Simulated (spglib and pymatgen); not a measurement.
Simulated powder pattern, Fe Kα, λ = 1.93735 Å (kinematic, ideal powder, no thermal factors, no anomalous dispersion; the 14 strongest lines at most, above 1 %, up to 2θ = 90°):

| 2θ (°) | I/Imax (%) |
|---|---|
| 26.83 | 45 |
| 36.01 | 68 |
| 39.84 | 100 |
| 40.61 | 56 |
| 42.80 | 28 |
| 50.51 | 26 |
| 50.61 | 34 |
| 59.88 | 16 |
| 63.59 | 30 |
| 68.31 | 15 |
| 68.39 | 21 |
| 74.87 | 21 |
| 82.08 | 14 |
| 84.64 | 13 |

Question: To which candidate does the pattern belong?
(A) YbSi2, P6/mmm (No. 191), a = b = 4.0858 Å, c = 4.1121 Å, α = β = 90.00°, γ = 120.00°
(B) YbSi, Cmcm (No. 63), a = 4.5407 Å, b = 10.6182 Å, c = 3.8820 Å, α = β = γ = 90.00°
(C) YbO, Fm-3m (No. 225), a = b = c = 4.7491 Å, α = β = γ = 90.00°
(D) YbP, Fm-3m (No. 225), a = b = c = 5.8002 Å, α = β = γ = 90.00°

Answer: B, YbSi, Cmcm (No. 63), a = 4.5407 Å, b = 10.6182 Å, c = 3.8820 Å, α = β = γ = 90.00°

Other candidates: YbSi2, DFT-relaxed, Materials Project mp-1671; YbO, DFT-relaxed, Materials Project mp-1216; YbP, DFT-relaxed, Materials Project mp-2390.

The structure is the DFT-relaxed one (GGA, GGA+U or r2SCAN) of Materials Project entry mp-10651. Analysis: spglib and pymatgen, 0.01 Å.
